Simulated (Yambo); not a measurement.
Yambo run on YHSe (space group P-6m2, No. 187). The wavefunctions are norm-conserving PBE (stringent potentials; Quantum ESPRESSO, 104 Ry, no spin-orbit coupling) ones on a 3×3×4 mesh (18 occupied bands); a = b = 3.795 Å, c = 3.852 Å, α = β = 90.00°, γ = 120.00°.

Yambo input:

```
rim_cut
gw0
dyson
el_el_corr
HF_and_locXC
ppa
em1d
RandQpts= 1000000
RandGvec= 1 Ry
EXXRLvcs= 104 Ry
VXCRLvcs= 416 Ry
Chimod= "HARTREE"
% BndsRnXp
 11 | 223 |
%
NGsBlkXp= 9 Ry
% LongDrXp
 1.0 | 1.0 | 1.0 |
%
PPAPntXp= 27.2114 eV
% GbndRnge
 1 | 223 |
%
GTermKind= "BG"
DysSolver= "n"
ExtendOut
% QPkrange
 1 | 1 | 19 | 19 |
 3 | 3 | 18 | 19 |
%
```

k points by index: 1 = Γ, 3 = A.

Resulting energies as the program prints them:

```
#    K-point    Band    Eo [eV]    E [eV]    E-Eo [eV]    Vxc [eV]    Vnlxc [eV]    Sc|Eo [eV]    Sc|E [eV]    dSc/dw|Eo [eV]    Re(Z)    Im(Z)
#
    1    19    1.499299    1.693486    0.194187    -11.42372    -7.048678    -4.136413    -4.180856    -6.224517    0.813836    -0.001196
    3    18    0.000000    -0.620253    -0.620253    -13.59136    -15.72855    1.360791    1.516933    -6.849333    0.798906    -0.001254
    3    19    1.890811    2.355116    0.464306    -12.26336    -7.378585    -4.311131    -4.420469    -6.406319    0.809434    -0.001265
```
(The two width columns are left out.) Convergence of these settings isn't established.

Geometry relaxed with PBEsol.

The structure is a Materials Project entry; no match was found in the copy of COD used, and its stability was not checked.
